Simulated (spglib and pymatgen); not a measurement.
The cell below is in an arbitrary setting: basis, origin, orientation and order of atoms are not standard.

```
ZnNi3N
1.0
    1.44361    -3.43157    -0.17595
    6.25067    -1.45410     0.69755
   -0.71090    -0.56527     5.19195
N Ni Zn
2 6 2
Cartesian
  2.60955  -1.09390   2.50514
  6.10124  -3.81937   5.36192
  5.37943  -2.10359   5.44989
  1.58551  -1.44695   0.98878
  3.33135  -2.80969   2.41717
  1.23006  -1.72959   3.58476
  5.07720  -4.17242   3.84556
  5.43265  -3.88979   1.24958
  5.73488  -1.82095   2.85392
  2.97590  -3.09232   5.01314
```

Task: Find the space group, the conventional cell and the occupied Wyckoff positions.

Result: Cubic, point group m-3m, Pearson symbol cP5, anti-perovskite structure; the primitive cell holds 5 atoms. Sites, in one of the equivalent choices of origin:

Space group Pm-3m (No. 221); a = 3.727 Å, b = 3.727 Å, c = 3.727 Å, α = 90.00°, β = 90.00°, γ = 90.00°

| atom | site | symmetry | x | y | z |
|---|---|---|---|---|---|
| Zn | 1a | m-3m | 0.0000 | 0.0000 | 0.0000 |
| Ni | 3c | 4/mm.m | 0.0000 | 0.5000 | 0.5000 |
| N | 1b | m-3m | 0.5000 | 0.5000 | 0.5000 |

Coordinates from mp-1069270 of the Materials Project (computed, not measured). Analysis: spglib and pymatgen, 0.01 Å.
